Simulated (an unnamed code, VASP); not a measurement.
# InSb: VASP beside the unnamed code, part 2 of 2

Aim: how closely do two programs agree when they are given the same cell, functional and k mesh?

VASP 6.6.1 and the unnamed code.

So far: The structure; the unnamed code: zone-centre phonons, PBEsol; VASP: zone-centre phonons, PBEsol.

**4. Differences**

Known differences besides the PAW data sets themselves: the data sets hold 28 valence electrons in the unnamed code (default PAW (the set named soft_2) files) and 18 in VASP; the cutoff is 420 eV in the unnamed code and 450 eV in VASP; the unnamed code makes its cores anew for this functional, VASP keeps those of its PBE data sets; VASP leaves aspherical gradient terms in its spheres out (LASPH is not set), the unnamed code keeps them. Total energies have different zeros and are not compared.

The two programs side by side:

```
          quantity  unnamed  VASP  difference
mode 4 to 6 (cm⁻¹)   171.5  172.4     -0.53 %
```

**5. What moves the difference**

An all-electron run, which needs no data sets, serves as referee.

```
                              run  difference in mode 4 to 6 (%)
                         as above                          -0.53
The unnamed code's all-electron LAPW method                          -0.48
```

The further unnamed-code run took 50 s on 4 threads of Arm Neoverse V2, shared host.

**6. VASP: zone-centre phonons, RPBE**

Second derivatives magnify differences that forces hide, and they need a tight electronic threshold. The cell compared in this pair holds 75.77 Å³, against 69.34 Å³ for the pair before.

INCAR

```
SYSTEM = InSb
PREC = Accurate
ENCUT = 450
EDIFF = 1E-08
NELM = 100
ISMEAR = 0
SIGMA = 0.05
LREAL = .FALSE.
ALGO = Normal
GGA = RP
NBANDS = 15
LORBIT = 11
LWAVE = .FALSE.
LCHARG = .FALSE.
KPAR = 8
IBRION = 8
ISIF = 2
```

POSCAR

```
InSb
1.0
    0.0000000000      3.3586318187      3.3586318187
    3.3586318187      0.0000000000      3.3586318187
    3.3586318187      3.3586318187      0.0000000000
Sb In
1 1
Direct
    0.7500000000      0.7500000000      0.7500000000
    0.0000000000      0.0000000000      0.0000000000
```

KPOINTS

```
Automatic mesh
0
Gamma
10 10 10
0 0 0
```

PAW data sets: Sb and In_d (PBE family, release 64).

The run is started by

```console
mpirun -np 8 vasp_std
```

Numbers of over 12 decimals in the logs are rounded to 6 here.

The program printed:

```text
[banner, memory and clock lines left out]
running    8 mpi-ranks, on    1 nodes
[...]
[... a notice as in an earlier step ...]

 [... a notice as in an earlier step ...]

 LDA part: xc-table for (Slater+PW92), standard interpolation
 POSCAR, INCAR and KPOINTS ok, starting setup
[...]
entering main loop
       N       E                     dE             d eps       ncg     rms          rms(c)
DAV:   1     0.107349738194E+03    0.10735E+03   -0.72588E+03  1410   0.103E+03
DAV:   2     0.660983634765E+00   -0.10669E+03   -0.10385E+03  1543   0.269E+02
DAV:   3    -0.616151962362E+01   -0.68225E+01   -0.68003E+01  1858   0.739E+01
DAV:   4    -0.634555235153E+01   -0.18403E+00   -0.18400E+00  1691   0.144E+01
[...]
DAV:  15    -0.629910989479E+01   -0.20417E-07   -0.21526E-08  1654   0.986E-04    0.862E-04
DAV:  16    -0.629911008695E+01   -0.19216E-06   -0.11424E-07  1543   0.183E-03    0.165E-04
DAV:  17    -0.629911007895E+01    0.79990E-08   -0.83450E-10  1552   0.255E-04
[...]
RMM:   8    -0.270794723576E-01   -0.16692E-05   -0.17390E-07  9211   0.143E-03    0.192E-04
RMM:   9    -0.270800400722E-01   -0.56771E-06   -0.72710E-08 10003   0.631E-04    0.802E-05
RMM:  10    -0.270800369538E-01    0.31184E-08    0.65454E-08 10958   0.216E-04    0.945E-05
 first order change of Fermi-energy   0.29971E-03
 force on displaced ion       1 direction 1 :  -5.374   0.000   0.000
 Linear response progress:
  Degree of freedom:   2/  2
       N       E                     dE             d eps       ncg     rms          rms(c)
RMM:   1    -0.235270907957E+00   -0.23527E+00   -0.14497E-01  6847   0.454E+00
RMM:   2    -0.237441580781E+00   -0.21707E-02   -0.10209E-02  8646   0.883E-01    0.734E-02
RMM:   3    -0.237180399993E+00    0.26118E-03   -0.12006E-03  9540   0.281E-01    0.321E-02
RMM:   4    -0.236896645878E+00    0.28375E-03   -0.13424E-04  9727   0.891E-02    0.209E-02
[...]
RMM:  14    -0.236673402981E+00    0.26156E-07   -0.11484E-07 10055   0.255E-05    0.581E-06
RMM:  15    -0.236673391758E+00    0.11222E-07   -0.13319E-07  8984   0.162E-05    0.273E-06
RMM:  16    -0.236673382402E+00    0.93558E-08   -0.23244E-08  7766   0.118E-05    0.192E-06
 first order change of Fermi-energy  -0.33664E-04
 force on displaced ion       2 direction 1 :  -5.395  -0.000  -0.000
 Linear response finished
```

OUTCAR, selected parts (step 6):

```text
  Total       -0.0017854     -0.0017854     -0.0017854      0.0000000      0.0000000     -0.0000000
  in kB       -0.0377514     -0.0377514     -0.0377514      0.0000000      0.0000000     -0.0000000
  external PRESSURE =      -0.0377514 kB  Pullay stress =       0.0000000 kB

 POSITION                                       TOTAL-FORCE (eV/Angst)
 -----------------------------------------------------------------------------------
      5.03795      5.03795      5.03795        -0.000000     -0.000000     -0.000000
      0.00000      0.00000      0.00000         0.000000      0.000000      0.000000
 -----------------------------------------------------------------------------------
    total drift:                                0.000000      0.000000      0.000000

[... 1 part as in an earlier step ...]

[... 1 further part left out ...]
```

**7. The unnamed code: zone-centre phonons, RPBE**

The same cell, functional, mesh and smearing now go to the unnamed code, which takes its cutoff from its data sets.

input.yaml

```yaml
crystal:
  lattice:
    - [0.0, 3.3586318187, 3.3586318187]
    - [3.3586318187, 0.0, 3.3586318187]
    - [3.3586318187, 3.3586318187, 0.0]
  atoms:
    - { symbol: Sb, position: [0.75, 0.75, 0.75] }
    - { symbol: In, position: [0.0, 0.0, 0.0] }
hamiltonian:
  xc: rpbe
  pseudopotentials: { kind: paw }
kpoints:
  mp_grid: { grid: [10, 10, 10] }
scf:
  occupations: { method: gaussian, width: 0.05 }
phonons:
  method: dfpt
  qpoints: [[0, 0, 0]]
```

The run is started by

```console
dft run input.yaml --threads 4 --pin off --max-ram 9216MiB --backend cpu --events-out ev --progress --plain --runs-dir out
```

The program printed:

```text
[...]
Crystal: 2 atoms, lattice volume = 75.773 Å³
Basis set: ecut = 420 eV, 1459 PW (Γ), exchange–correlation on 64×64×64 points (8 copies of the dense FFT grid, shifted against one another)
Bands: 18, of which v1, the nominal top of the filled ones, is band 14 counted from 1 (13 counted from 0)
Symmetry: 24 space group operations
k-points: 102 of 1000 (irreducible under 8 space group operations, time reversal used)
[...]
k-point 2: bands = [... 10 lower, -3.5509, 3.3555, 5.8330, 5.8330, 6.9689, 9.7127, 9.7127, 10.1242]
  k-point 101: bands = [... 10 lower, -2.2425, 0.8368, 3.8352, 3.9567, 9.0981, 9.5132, 11.1029, 11.5495]
[...]
ASR residual: 5.416e-5 → 0.000e0 eV/Å²; symmetrization residual: 1.200e-5 eV/Å²
  ASR residual per site (eV/Å²): 5.17e-6 5.42e-5
  Γ frequencies (cm⁻¹): 0.00 0.00 0.00 156.95 156.95 156.95
[...]
--- Phonons (arbitrary-q DFPT): 1 explicit q-point ---
[...]
[key lines of the parts left out:]
SCF converged after 9 iterations
Free energy (F): -12099.778197 eV
Fermi energy:    6.211599 eV
```

It took 10 s on 4 threads of Arm Neoverse V2, shared host; peak memory 0.74 GiB.

**8. Comparison**

The two programs side by side:

```
          quantity  unnamed  VASP  difference
mode 4 to 6 (cm⁻¹)   156.9  157.4     -0.29 %
```

**9. Summary of results**

```yaml
difference_in_mode_4_to_6_zone_centre_phonons_pbesol: -0.53 %
difference_in_mode_4_to_6_zone_centre_phonons_rpbe: -0.29 %
```

What this shows: The difference in mode 4 to 6 is -0.53 % (zone-centre phonons, PBEsol), within the 3 % picked in this series as the mark of a large difference. For zone-centre phonons, PBEsol: no further run halves the difference in mode 4 to 6; only the unnamed code's side was varied. The all-electron run, which needs no data set, lies 0.48 % from VASP and 0.046 % from the unnamed code's PAW result, so it sides with the unnamed code. How closely two codes agree says nothing of how well the functional describes the real material.

[Lines on the potential files, build, host, timing and source positions are cut from VASP's logs without a mark.]

[Logs are printed without paths, hosts, clocks, repeated set-up lines and the standing remarks that a program may print on its own settings, such as how far it seeks lower states.]

[Hosts, paths, dates, database ids (printed as entryN), source tags and the programs' standing remarks are cut or masked in the printed files.]
